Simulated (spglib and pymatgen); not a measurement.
## Yb2GeS4: a form to analyse

The cell below is in an arbitrary setting: basis, origin, orientation and order of atoms are not standard.

```
CELL_PARAMETERS angstrom
     -8.16937    -5.11707     4.73778
      0.78315     6.13056     8.07010
     -4.66066     2.51232     4.04134
ATOMIC_POSITIONS crystal
  Ge 0.37998 0.92163 0.11926
  Ge 0.85964 0.79041 0.27082
  S  0.62187 0.61412 0.93706
  S  0.61775 0.09792 0.95738
  S  0.18958 0.02260 0.20869
  S  0.18286 0.53608 0.70193
  S  0.62187 0.61412 0.43270
  S  0.61775 0.09792 0.45302
  S  0.05004 0.68944 0.18139
  S  0.05676 0.17596 0.68815
  Yb 0.86221 0.03621 0.52245
  Yb 0.39973 0.18897 0.33217
  Yb 0.83989 0.52307 0.05791
  Yb 0.37741 0.67583 0.86763
```

### Question
Reduce this cell to its standard setting and name the space group.

### Answer
Monoclinic, point group 2/m, Pearson symbol mP14; the primitive cell holds 14 atoms. Sites, in one of the equivalent choices of origin:

Space group P2₁/m (No. 11); a = 6.493 Å, b = 6.661 Å, c = 7.678 Å, α = γ = 90.00°, β = 107.58°

```json
[
 {"atom": "Yb", "site": "2e", "symmetry": "m", "x": "0.2799", "y": "0.2500", "z": "0.9470"},
 {"atom": "Yb", "site": "2e", "symmetry": "m", "x": "0.2576", "y": "0.2500", "z": "0.4378"},
 {"atom": "Ge", "site": "2e", "symmetry": "m", "x": "0.2602", "y": "0.7500", "z": "0.1946"},
 {"atom": "S", "site": "2e", "symmetry": "m", "x": "0.9302", "y": "0.2500", "z": "0.0968"},
 {"atom": "S", "site": "2e", "symmetry": "m", "x": "0.0631", "y": "0.7500", "z": "0.3830"},
 {"atom": "S", "site": "4f", "symmetry": "1", "x": "0.4979", "y": "0.0022", "z": "0.2560"}
]
```

The structure is the DFT-relaxed one (GGA, GGA+U or r2SCAN) of Materials Project entry mp-1103823. Worked out with spglib and pymatgen to 0.01 Å.
